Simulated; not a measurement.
## NaScTe2 (R-3m): ε∞ along x against volume

The cell of NaScTe2 (R-3m) is scaled evenly and the response computed anew at each volume, on one mesh. The atoms keep their fractional positions. x, y and z are the Cartesian axes of the input cell.

Symmetry: R-3m, No. 166, trigonal system. The conventional cell has a = 4.222 Å, b = 4.222 Å, c = 22.534 Å, α = 90.00°, β = 90.00°, γ = 120.00°. Te on site c is surrounded by 3 Sc at 2.95 Å and 3 Na at 3.22 Å. Sc on site b is surrounded by 6 Te at 2.95 Å. Around Na on site a lie 6 Te at 3.22 Å.

Method: LDA, independent particles, k-mesh 6×6×6 with interpolation inside its cells, Gaussian parameter 0.1 eV.

Launch of the response step: `dft run input.yaml --threads 4 --pin off --max-ram 8192MiB --backend cpu --events-out ev --progress --plain --runs-dir out`. The series took 5.5 min in all, on 4 threads of Intel(R) Xeon(R) Processor @ 2.70GHz, with other jobs on the host.

| V/V₀ | V (Å³, primitive cell) | ε∞ along x |
| --- | --- | --- |
| 0.94 | 108.98 | 12.665 |
| 0.96 | 111.30 | 12.454 |
| 0.98 | 113.62 | 12.268 |
| 1.00 | 115.94 | 12.105 |
| 1.02 | 118.26 | ? |
| 1.04 | 120.58 | 11.836 |
| 1.06 | 122.90 | 11.726 |

For small changes the quantity should be close to linear in ln V.

Working, on the rows shown:

| x = ln(V/V₀) | y = ε∞ along x |
| --- | --- |
| -0.0618754 | 12.665 |
| -0.040822 | 12.454 |
| -0.0202027 | 12.268 |
| 0 | 12.105 |
| 0.0392207 | 11.836 |
| 0.0582689 | 11.726 |

Means: x̄ = -0.0042351, ȳ = 12.176. Σ(x − x̄)(y − ȳ) = -0.08303, Σ(x − x̄)² = 0.01073. Slope = -0.08303 / 0.01073 = -7.739; intercept = ȳ − slope · x̄ = 12.143. The line misses the rows shown by up to 0.043, in a bent pattern, so a parabola y = c₀ + c₁x + c₂x² is fitted. The sums Σx = -0.025410484, Σx² = 0.01083668, Σx³ = -5.4996727e-05, Σx⁴ = 3.1495593e-05, Σy = 73.054, Σxy = -0.39241834 and Σx²y = 0.13226953 in the three normal equations give c₀ = 12.104, c₁ = -7.721, c₂ = 21.42; the parabola misses the rows by at most 0.0016.

**Question.** What does the fit predict for the withheld row, and how well does it do?

**Answer.** At x = 0.019803 the parabola gives y = 11.96. The run gave 11.962, so the interpolation is off by 0.0022, 0.2 % of the range in the table.

Between the rows on either side of x = 0 the slope is (11.962 − 12.268) / (0.019803 − (-0.020203)) = -7.649. So d ln ε∞/d ln V = -0.63 at V₀: ε∞ rises under slight compression. Excitons are left out and so are local fields; LDA gaps are as a rule too small. Spin-orbit coupling is left out.
